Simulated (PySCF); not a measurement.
Gas-phase reaction: N2 + 2 SiH3 = 2 H2SiNH

Method: PySCF energies plus ideal-gas RRHO corrections (1 bar). † marks an energy on the PBE0/def2-TZVP geometry and frequencies. CCSD(T) freezes the core. Open shells (unrestricted): SiH3 (multiplicity 2); the rest are closed-shell singlets. B3LYP is the form with VWN-RPA correlation. H2SiNH: computed as isolated molecules; such fragments, hydroxides, amides, oligomers or adducts are transient or little studied in the gas. CCSD(T) isn't extrapolated to the basis-set limit; its ΔH°(298 K) is 29.4 kJ in def2-SVP and -38.8 kJ in def2-TZVPP. The harmonic model lacks anharmonicity and excited electronic states, which grow with temperature; levels with a mode under 35 cm⁻¹ are left out. Warning, large T1 diagnostic: H2SiNH (CCSD(T)/def2-SVP†).

ΔH° and ΔS° at 298 K: B3LYP/def2-TZVP† -47 kJ, -134 J/K; CCSD(T)/def2-SVP† 29 kJ, -134 J/K; CCSD(T)/def2-TZVPP† -39 kJ, -134 J/K.

Question: With the heat capacities included, give log10 K (1 bar) at 500, 600, 1400, 1800, 2500 K from B3LYP/def2-TZVP†, CCSD(T)/def2-SVP†, CCSD(T)/def2-TZVPP†.

Answer: 
```tsv
T (K)	B3LYP/def2-TZVP†	CCSD(T)/def2-SVP†	CCSD(T)/def2-TZVPP†
500	-2.2	-10.1	-3.0
600	-3.0	-9.6	-3.7
1400	-5.2	-8.0	-5.5
1800	-5.5	-7.7	-5.7
2500	-5.8	-7.3	-5.9
```
